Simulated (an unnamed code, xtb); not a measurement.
One start relaxed at several levels (xtb for GFN2-xTB, else the unnamed code in def2-TZVP; the unnamed code runs restricted): C3Ge3, start arrangement: pentagonal pyramid, atoms in the order Ge-C-Ge-C-Ge-C.

```xyz
6

Ge    -0.1380     1.0857    -1.2146
C     -1.5473     0.5255    -0.0507
Ge    -0.8905    -0.9138     1.0223
C      0.9250    -1.2432     0.5216
Ge     1.3899    -0.0074    -0.8609
C      0.2609     0.5531     0.5821
```
Charge 0, spin multiplicity 1.

Bonds are judged by distance (1.2 times the sum of covalent radii, 1.32 for bridging hydrogen, 1.5 where pieces are held stiffly; atoms across a flat four-ring of two O, N, S or halogen bridges, and doubly bridged s-block atoms, are not joined).

```json
[
 {"level": "GFN2-xTB", "first stationary point": "minimum", "lowering from it (kcal/mol)": "0.0", "final structure": "three-dimensional, 9 bonds (2 C with 3 neighbours, 1 C with 5 neighbours, 2 Ge with 2 neighbours, 1 Ge with 3 neighbours)", "point group": "Cs", "C–C bonds (Å)": "1.447 to 1.448", "C–Ge bonds (Å)": "1.877 to 2.281", "lowest mode (cm⁻¹)": "85", "rough cost (core-s, shared machine)": "-"},
 {"level": "PBE0-D3(BJ)", "first stationary point": "minimum", "lowering from it (kcal/mol)": "0.0", "final structure": "three-dimensional, 9 bonds (2 C with 3 neighbours, 1 C with 5 neighbours, 2 Ge with 2 neighbours, 1 Ge with 3 neighbours)", "point group": "Cs", "C–C bonds (Å)": "(withheld)", "C–Ge bonds (Å)": "(withheld)", "lowest mode (cm⁻¹)": "(withheld)", "rough cost (core-s, shared machine)": "1000"}
]
```

Estimate the withheld PBE0-D3(BJ) entries.


- PBE0-D3(BJ), C–C bonds (Å): 1.449
- PBE0-D3(BJ), C–Ge bonds (Å): 1.853 to 2.265
- PBE0-D3(BJ), lowest mode (cm⁻¹): 108

The multiplicity was held at 1; other spin states were not compared, and one may lie lower.
GFN2-xTB: Another start of this set ends 18.6 kcal/mol lower at this level ([C@@]123[Ge@]45[Ge@@]67<-[C@]148[Ge@@]26<-[C@]3578; Cs).
PBE0-D3(BJ): Another start of this set ends 19.6 kcal/mol lower at this level (three-dimensional, 11 bonds (1 C with 2 neighbours, 1 C with 4 neighbours, 1 C with 5 neighbours, 2 Ge with 3 neighbours, 1 Ge with 5 neighbours); Cs).
